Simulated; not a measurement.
Input and output of a self-consistent single point for SiMo3 (P1, 4 atoms in the cell) (unnamed code).

Computed with PBE (plane waves, PAW; the unnamed code).

```xyz
4
Lattice="0.0000 3.3416 3.3416 3.3416 0.0000 3.3416 3.3416 3.3416 0.0000" Properties=species:S:1:pos:R:3 pbc="T T T"
Si     0.0013     0.0289     0.0105
Mo     3.2860     3.3483     3.3611
Mo     1.6907     1.7038     1.6446
Mo     5.0467     4.9438     5.0085
```

Reference input (self-consistent single point, DFT, PBE, plane waves, default PAW files): basis.ecutwfc = 420 eV; kpoints.mp_grid.grid = 5 5 5; hamiltonian.xc = pbe; hamiltonian.pseudopotentials = {kind: paw} (the program's default PAW files); scf.occupations.method = fermi_dirac; scf.occupations.width = 0.1 eV. This run's input differs from it in these lines:

Input for the unnamed code:
```diff
@@ -12,3 +12,3 @@
 basis:
-  ecutwfc: 420.0 eV
+  ecutwfc: 295.0 eV
 kpoints:
```

Log, with long lists cut:

```
SCF iter   1: F=—  HF=-15502.033248 eV  |F-HF|=—  |Δ(HF+E_count)|=         —  Δρ=7.89e-3  dr2=3.67e-2  ethr=1.77e-3  ⟨swp⟩=5.0  Hψ=6329  notcnv=0
all-band conjugate gradients solve this SCF's bands
preconditioner: auto → Kerker (q_TF=auto, 2.517 Å⁻¹)
SCF iter   2: F=—  HF=-15502.032522 eV  |F-HF|=—  |Δ(HF+E_count)|=   7.26e-4  Δρ=4.09e-3  dr2=7.90e-3  ethr=7.98e-5  ⟨swp⟩=1.0  Hψ=2268  notcnv=0
SCF iter   3: F=—  HF=-15502.032568 eV  |F-HF|=—  |Δ(HF+E_count)|=   4.60e-5  Δρ=5.98e-4  dr2=1.32e-4  ethr=1.72e-5  ⟨swp⟩=2.4  Hψ=2519  notcnv=0
SCF iter   4: F=—  HF=-15502.032591 eV  |F-HF|=—  |Δ(HF+E_count)|=   2.27e-5  Δρ=7.81e-5  dr2=4.46e-6  ethr=2.86e-7  ⟨swp⟩=2.5  Hψ=2871  notcnv=0
SCF iter   5: F=—  HF=-15502.032557 eV  |F-HF|=—  |Δ(HF+E_count)|=   3.37e-5  Δρ=1.55e-5  dr2=1.67e-7  ethr=9.70e-9  ⟨swp⟩=2.6  Hψ=2820  notcnv=0
SCF iter   6: F=-15502.032557 eV  HF=-15502.032557 eV  |F-HF|=2.12e-9  |Δ(HF+E_count)|=   2.62e-9  Δρ=3.27e-6  dr2=7.67e-9  ethr=2.17e-10  ⟨swp⟩=4.3  Hψ=5776  notcnv=0
SCF 1 converged in 6 iterations: F = -15502.032557 eV  dr2 = 7.67e-9
Free energy (F): -15502.032557 eV
Internal energy: -15501.915050 eV  (E = F + TS)
E sigma→0 (E₀):  -15501.973803 eV
Entropy (-TS):   -0.117507 eV (-29.377 meV/atom)
Fermi energy:    14.634072 eV
--- Forces (eV/Å), atoms counted from 1 ---
  atom   1  Si     0.10627073    -0.07933609    -0.08109225
  atom   2  Mo    -0.08619218     0.00246649     0.03088236
  atom   3  Mo     0.03507955    -0.22317565     0.07909693
  atom   4  Mo    -0.05514631     0.30004231    -0.02889126
--- Stress (GPa, compression-positive) ---
      -32.465951       0.058598       0.187199
        0.058598     -32.324316      -0.033851
        0.187199      -0.033851     -32.327093
  P = ⅓ Tr σ = -32.3725 GPa (-323.725 kbar)
  The stress holds the Pulay correction. Without it, at fixed plane waves, as pw.x and ABINIT print it: P = -36.8583 GPa
```

The run converged in 6 iterations. Against the reference run the free energy goes up by 54.9 meV/atom, the pressure moves little (-32.36 to -32.37 GPa) and the largest force hardly changes (0.303 to 0.306 eV/Å).

The starting cell was generated: these elements placed on a structure prototype, without a prior relaxation; it need not be a known phase or ordering of this composition. Its atoms were displaced at random. Spin polarisation is off. The unnamed code's pressure includes its estimate of the finite-basis (Pulay) stress. Without the estimate this run gives -36.86 GPa. The cutoff lies below the one recommended for these files.
